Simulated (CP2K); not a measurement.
## Converging the k-point mesh: GaN (Fm-3m, 2 atoms in the cell)

```
CELL_PARAMETERS angstrom
      3.02874     0.00000     0.00000
      1.51437     2.62296     0.00000
      1.51437     0.87432     2.47295
ATOMIC_POSITIONS crystal
  Ga 0.00000 0.00000 0.00000
  N  0.50000 0.50000 0.50000
```

Method of the run: CP2K with PBEsol, GPW, DZVP-MOLOPT-SR-GTH basis, GTH-PBE potentials (GTH_POTENTIALS).

Base settings: CUTOFF = 600 Ry; REL_CUTOFF = 50 Ry; SMEAR/METHOD = FERMI_DIRAC; ELECTRONIC_TEMPERATURE = 116.05 K; KPOINTS/SCHEME = MONKHORST-PACK 4 4 4; GAMMA_CENTERED = T; XC_FUNCTIONAL = PBE:PBESOL; Ga/BASIS_SET = DZVP-MOLOPT-SR-GTH-q13; Ga/POTENTIAL = GTH-PBE-q13; N/BASIS_SET = DZVP-MOLOPT-SR-GTH-q5.

Moved along: GAMMA_CENTERED.

The second cell is the first with its lattice scaled by 0.98.

Only quantities that move along the ladder and can be compared are tabulated.

The starting cell comes from a database of computed structures (which also holds hypothetical and non-ambient phases and stackings), without a prior relaxation at this level. Its lattice was rescaled by up to half a per cent. Values carry the incompleteness of an atom-centred basis. The potentials were made for another functional than the one used. In the base run, with a pressure of about -7 GPa the cell is away from its equilibrium volume at this level.

```tsv
KPOINTS/SCHEME	free energy less the last step's (meV/atom)	energy of the compressed cell less the first (meV/atom)	pressure (GPa)
MONKHORST-PACK 2 2 2	1445.34	56.88	13.36
MONKHORST-PACK 3 3 3	282.58	0.21	-6.62
MONKHORST-PACK 4 4 4	78.08	-0.28	-6.75
MONKHORST-PACK 5 5 5	23.63	1.17	-6.31
MONKHORST-PACK 6 6 6	7.93	1.86	-6.09
MONKHORST-PACK 7 7 7	2.94	2.21	-6.00
MONKHORST-PACK 8 8 8	1.12	2.40	-5.94
MONKHORST-PACK 9 9 9	0.44	2.49	-5.91
MONKHORST-PACK 10 10 10	0.18	2.54	-5.90
MONKHORST-PACK 11 11 11	0.07	2.56	-5.89
MONKHORST-PACK 13 13 13	0.00	2.58	-5.88
```

Coarsest KPOINTS/SCHEME that holds the pressure within 0.1 GPa of the last step, with all finer ones: MONKHORST-PACK 8 8 8; the step before is off by 0.12 GPa.

Coarsest KPOINTS/SCHEME that holds the free energy within 1 meV/atom of the last step, with all finer ones: MONKHORST-PACK 9 9 9; the step before is off by 1.1 meV/atom.

Coarsest KPOINTS/SCHEME that holds the energy of the compressed cell less the first within 0.5 meV/atom of the last step, with all finer ones: MONKHORST-PACK 7 7 7; the step before is off by 0.73 meV/atom.

The energy difference between the two cells stays within 1 meV/atom of the last step's from MONKHORST-PACK 6 6 6 on, the total only from MONKHORST-PACK 9 9 9 on: much of the error is common to both cells and cancels.
